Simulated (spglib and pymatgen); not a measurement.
AgBiO3 in Cmmm

Space group Cmmm (No. 65); a = 7.9496 Å, b = 10.7575 Å, c = 3.4909 Å, α = 90.00°, β = 90.00°, γ = 90.00°

| atom | site | symmetry | x | y | z |
|---|---|---|---|---|---|
| Ag | 2a | mmm | 0.0000 | 0.0000 | 0.0000 |
| Ag | 2b | mmm | 0.0000 | 0.5000 | 0.0000 |
| Bi | 4f | ..2/m | 0.2500 | 0.2500 | 0.5000 |
| O | 8p | ..m | 0.1773 | 0.1326 | 0.0000 |
| O | 4j | m2m | 0.5000 | 0.1423 | 0.5000 |

Problem. How many optical modes are there at Γ, of which symmetry, and which show in IR and Raman spectra?

Solution. Point group mmm, 10 atoms in the primitive cell, 30 modes. Γ = 3Ag + 3B1g + B2g + 2B3g + 2Au + 5B1u + 7B2u + 7B3u. Acoustic: B1u + B2u + B3u. IR active: 4B1u + 6B2u + 6B3u. Raman active: 3Ag + 3B1g + B2g + 2B3g. Silent: 2Au. (Labels as in phonopy's character tables, standard setting.)

Structure: Materials Project mp-775774, relaxed with DFT. By spglib and pymatgen, symprec 0.01 Å.
